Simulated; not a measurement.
# Debugging a many-body input for SnO2 (Cassiterite)

Aim: the lowest exciton of SnO2 (Cassiterite). The first input has a fault.

Calculated with an electronic-structure code; Bethe-Salpeter equation with static RPA screening on PBE, plane waves, PAW.

## Step 1: Set-up

Symmetry: P4_2/mnm, No. 136, tetragonal system. The conventional cell has a = 4.738 Å, b = 4.738 Å, c = 3.187 Å, α = 90.00°, β = 90.00°, γ = 90.00°. Nearest to Sn lie 6 O at 2.05 to 2.06 Å. O has 3 Sn at 2.05 to 2.06 Å nearest. Farther neighbours and most contacts between anions are not listed.

As a file:

```cif
data_structure
_symmetry_space_group_name_H-M 'P 1'
_symmetry_Int_Tables_number 1
_cell_length_a 4.7380
_cell_length_b 4.7380
_cell_length_c 3.1865
_cell_angle_alpha 90.000
_cell_angle_beta 90.000
_cell_angle_gamma 90.000
_cell_volume 71.53
loop_
_atom_site_label
_atom_site_type_symbol
_atom_site_fract_x
_atom_site_fract_y
_atom_site_fract_z
_atom_site_occupancy
Sn1 Sn 0.00000 0.00000 0.00000 1
Sn2 Sn 0.50000 0.50000 0.50000 1
O3 O 0.30710 0.30710 0.00000 1
O4 O 0.19290 0.80710 0.50000 1
O5 O 0.69290 0.69290 0.00000 1
O6 O 0.80710 0.19290 0.50000 1
```

The cell and positions come from the Crystallography Open Database and are kept as given unless a step says otherwise. The default PAW set here is soft_2. Its files were made with PBE.

## Step 2: First try

input.yaml

```yaml
crystal:
  lattice:
    - [4.738, 0.0, 0.0]
    - [0.0, 4.738, 0.0]
    - [0.0, 0.0, 3.1865]
  atoms:
    - { symbol: Sn, position: [0.0, 0.0, 0.0] }
    - { symbol: Sn, position: [0.5, 0.5, 0.5] }
    - { symbol: O, position: [0.3071, 0.3071, 0.0] }
    - { symbol: O, position: [0.1929, 0.8071, 0.5] }
    - { symbol: O, position: [0.6929, 0.6929, 0.0] }
    - { symbol: O, position: [0.8071, 0.1929, 0.5] }
kpoints:
  mp_grid: { grid: [4, 4, 4] }
hamiltonian:
  xc: pbe
scf:
  occupations: { method: fixed }
gw:
  n_empty_bands: 75
  ecut_chi: 60
  qp_bands: [v2, c2]
  qp_kpoints: band_edges
  screening: { model: contour_deformation }
  q_mesh: [1, 1, 1]
  bse: { transition_bands: [v2, c2] }
```

Launch:

```bash
dft run input.yaml --threads 3 --pin off --max-ram 64512MiB --backend cuda --events-out ev --progress --plain --runs-dir out --devices 1 --max-vram 24GiB  # rebuilt from the run's record
```

Numbers of over 12 decimals in the logs are rounded to 6 here.

The log of the run:

```text
Error: inconsistent input (gw.bse, gw.q_mesh): the BSE direct kernel pairs every (k, k′) transition, so its q = k − k′ transfer set is the full k-mesh — a coarser gw.q_mesh cannot host it; drop q_mesh (the screening then runs on the k-mesh) or drop the bse: block
```

Wall time 0.05 s (3 threads of AMD EPYC 7R13 (Zen 3), shared host); peak memory 0.044 GiB.

**Diagnosis.**

The run ended with an error.

The program's message: “Error: inconsistent input (gw.bse, gw.q_mesh): the BSE direct kernel pairs every (k, k′) transition, so its q = k − k′ transfer set is the full k-mesh — a coarser gw.q_mesh cannot host it; drop q_mesh …”

The fault: q mesh beside excitons. The electron-hole kernel needs every transfer of the k mesh.

## Step 3: A better input

Light makes an electron and a hole together. The Bethe-Salpeter equation adds their screened attraction and their exchange, in a window of bands around the gap. The screening is rebuilt for this mesh, statically, with 116 empty bands and 150 eV, which need not match the G0W0 run that gave the shift.

input.yaml, the sections that differ from step 2:

```yaml
kpoints:
  mp_grid: { grid: [4, 4, 6] }
gw:
  n_empty_bands: 116
  ecut_chi: 150
  qp_bands: [v1, c1]
  qp_kpoints: []
  bse:
    transition_bands: [v11, c2]
    qp_source: scissors
    spin: both
    broadening: 0.15
    e_max: 9
    de: 0.1
    n_excitons: 12
    scissors: 1.563
# crystal, hamiltonian, scf: as in step 2
```

The log of the run:

```text
GPUs: using 1 of 1 available (devices: 1).
[...]
device memory: the entry about to start is reckoned to put 0.9 GiB on a device that reports 73.1 GiB free (of which the cap on the GPU budget leaves the run 24.0 GiB)
GPU FFT provider: cuFFT
GPU libraries: cuBLAS 13.8.2, cuFFT 12.4.0, cuSOLVER 12.3.4
Crystal: 6 atoms, lattice volume = 71.533 Å³
Basis set: ecut = 420 eV, 1411 PW (Γ)
Bands: 32, of which v1, the nominal top of the filled ones, is band 26 counted from 1 (25 counted from 0)
Symmetry: 16 space group operations
[...]
k-points: 24 of 96
[...]
GPU buffer pool allocated for 24576 grid points (all kernels)
GPU transforms: local potential and band sums: pruned to the plane-wave sphere, on 32×32×24
[...]
SCF iter   1: F=—  HF=-14317.836139 eV  |F-HF|=—  |Δ(HF+E_count)|=         —  Δρ=1.08e-3  dr2=2.70e-4  ethr=1.77e-3  ⟨swp⟩=4.0  Hψ=2975  notcnv=0  defer=96
[...]
no quasiparticle row is asked (gw.qp_kpoints: []): no self-energy is formed
--- BSE, the full Hamiltonian: transition bands 16..28 (1-based), QP source scissors Δ = 1.5630 eV, η = 0.1500 eV ---
  direct gap over the transition bands E_g = 2.8447 eV
  independent-particle ε₂ (isotropic): the first peak in photon energy that reaches 0.5 of the largest value on the photon grid stands at 7.5000 eV
  singlet: D = 2206 transitions (at most N_k N_v N_c = 96·12·2), matrices of 4.89 MB by symmetry, their asymmetry as assembled 5.84e-18
    solver: dense (2206 poles)
    ε₂ (isotropic): the first peak in photon energy that reaches 0.5 of the largest value on the photon grid stands at 3.2000 eV
    lowest excitons Ω (binding E_g − Ω): Ω1 = 2.4163 eV (0.4284 eV) Ω2 = 3.1888 eV (-0.3441 eV) Ω3 = 3.1888 eV (-0.3441 eV)
  triplet (exchange-off; dark — its exciton energies are the physical product): D = 2206 transitions (at most N_k N_v N_c = 96·12·2), matrices of 4.89 MB by symmetry, their asymmetry as assembled 5.88e-18
    solver: dense (2206 poles)
[...]
[key lines of the parts left out:]
SCF converged after 6 iterations
Free energy (F): -14317.838248 eV
Fermi energy:    9.527099 eV
```

Wall time 25 s (1 × NVIDIA H100 80GB HBM3 (shared by 3 runs) with 3 threads); peak memory 1.4 GiB.

Reading the cycles: dr2 is the Hartree energy of the density residual (eV), the measure of convergence; HF is the Harris–Foulkes estimate of the energy, which meets the free energy F at convergence.

This step gave:

- RPA ε∞ on this mesh (eigenvalues): 4.321, 4.321, 4.543
- lowest singlet exciton: 2.416 eV
- binding of the lowest state below the direct gap: 0.4284 eV
- first strong exciton (over a fiftieth of the strongest listed): 3.189 eV
- direct gap of the transition levels: 2.845 eV
- transitions in the window: 2206
- lowest triplet exciton: 2.401 eV
- triplet binding: 0.4436 eV

The binding is 0.88 times the screened Coulomb term of one mesh cell (0.49 eV), so it is not shown settled.

The lowest singlet stands at 2.416 eV, 0.428 eV under the least direct gap on its mesh.

## Step 4: What came out

```
first try  : refused after 0.05 s
better run : lowest singlet 2.42 eV (4×4×6 mesh, bands v11 to c2, scissors 1.563 eV, screening to 150 eV, broadening 0.15 eV)
```

In words: Without the fault the step runs. The lowest singlet lies at 2.416 eV, 0.428 eV below the direct gap of 2.845 eV; it is dark (under 2 % of the strongest listed), and the first strong state is at 3.189 eV, above the gap. The many-body steps are scalar-relativistic: spin-orbit coupling is not in them.

[Paths, hosts, dates, memory and timing lines, banners, echoed tables and standing remarks are left out of the program output.]

[Logs are printed without paths, hosts, clocks, repeated set-up lines and the standing remarks that a program may print on its own settings, such as how far it seeks lower states.]

[Runs of the session that timed out or met a known fault of the program may be left out.]

[Cells called generated may have been cut or substituted from an entry of the Crystallography Open Database or the Materials Project.]

[Hosts, paths, dates, database ids (printed as entryN), source tags and the programs' standing remarks are cut or masked in the printed files.]
